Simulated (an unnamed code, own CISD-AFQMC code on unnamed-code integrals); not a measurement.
CHN, SMILES `[C-]#[NH+]` (charge 0, multiplicity 1).

Cartesian coordinates (Å):
SMILES: [C-]#[NH+]
```xyz
3

C      1.0484    -0.4248     0.0000
N     -0.0526    -0.0470     0.0000
H     -0.9958     0.2767     0.0000
```
Charge 0, spin multiplicity 1.

Frozen-core energies in cc-pVTZ from the unnamed code at a geometry from B3LYP-D3(BJ)/def2-TZVP; the HF reference has <S^2> = 0.00 and the T1 diagnostic is 0.016.

```tsv
level	energy (Ha)
HF	-92.89265
MP2	-93.22468
CCSD	-93.23403
```

Question: Estimate the energies of CCSD(T), CCSDT, phaseless AFQMC, CISD trial (own CISD-AFQMC code on the unnamed code integrals; ±0.34 mHa) and CCSDT(Q), and give each level's difference from CCSDT(Q).

Answer: 
| level | energy (Ha) | difference from CCSDT(Q) (mHa) |
|---|---|---|
| MP2 | -93.22468 | 27.74 |
| CCSD | -93.23403 | 18.38 |
| CCSD(T) | -93.25115 | 1.26 |
| CCSDT | -93.25132 | 1.10 |
| phaseless AFQMC, CISD trial (own CISD-AFQMC code on the unnamed code integrals; ±0.34 mHa) | -93.25208 | 0.34 |
| CCSDT(Q) | -93.25242 | 0.00 |
